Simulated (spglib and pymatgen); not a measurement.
**YbGe$_{2}$Pd in Immm**

Space group Immm (No. 71); a = 4.426 Å, b = 9.017 Å, c = 16.106 Å, α = β = γ = 90.00°

```tsv
atom	site	symmetry	x	y	z
Yb	4g	m2m	0.0000	0.2588	0.0000
Yb	4j	mm2	0.0000	0.5000	0.2031
Ge	4j	mm2	0.5000	0.0000	0.0798
Ge	4i	mm2	0.0000	0.0000	0.4247
Ge	8l	m..	0.0000	0.1470	0.1939
Pd	8l	m..	0.0000	0.2470	0.3521
```

Generate every atomic position in the conventional cell.

32 atoms, in fractional coordinates:

| atom | x | y | z |
|---|---|---|---|
| Yb | 0.0000 | 0.2588 | 0.0000 |
| Yb | 0.0000 | 0.7412 | 0.0000 |
| Yb | 0.5000 | 0.2412 | 0.5000 |
| Yb | 0.5000 | 0.7588 | 0.5000 |
| Yb | 0.0000 | 0.5000 | 0.2031 |
| Yb | 0.0000 | 0.5000 | 0.7969 |
| Yb | 0.5000 | 0.0000 | 0.2969 |
| Yb | 0.5000 | 0.0000 | 0.7031 |
| Ge | 0.0000 | 0.5000 | 0.4202 |
| Ge | 0.0000 | 0.5000 | 0.5798 |
| Ge | 0.5000 | 0.0000 | 0.0798 |
| Ge | 0.5000 | 0.0000 | 0.9202 |
| Ge | 0.0000 | 0.0000 | 0.4247 |
| Ge | 0.0000 | 0.0000 | 0.5753 |
| Ge | 0.5000 | 0.5000 | 0.0753 |
| Ge | 0.5000 | 0.5000 | 0.9247 |
| Ge | 0.0000 | 0.1470 | 0.1939 |
| Ge | 0.0000 | 0.1470 | 0.8061 |
| Ge | 0.0000 | 0.8530 | 0.1939 |
| Ge | 0.0000 | 0.8530 | 0.8061 |
| Ge | 0.5000 | 0.3530 | 0.3061 |
| Ge | 0.5000 | 0.3530 | 0.6939 |
| Ge | 0.5000 | 0.6470 | 0.3061 |
| Ge | 0.5000 | 0.6470 | 0.6939 |
| Pd | 0.0000 | 0.2470 | 0.3521 |
| Pd | 0.0000 | 0.2470 | 0.6479 |
| Pd | 0.0000 | 0.7530 | 0.3521 |
| Pd | 0.0000 | 0.7530 | 0.6479 |
| Pd | 0.5000 | 0.2530 | 0.1479 |
| Pd | 0.5000 | 0.2530 | 0.8521 |
| Pd | 0.5000 | 0.7470 | 0.1479 |
| Pd | 0.5000 | 0.7470 | 0.8521 |

The structure is the DFT-relaxed one (GGA, GGA+U or r2SCAN) of Materials Project entry mp-1189703. Analysis: spglib and pymatgen, 0.01 Å.
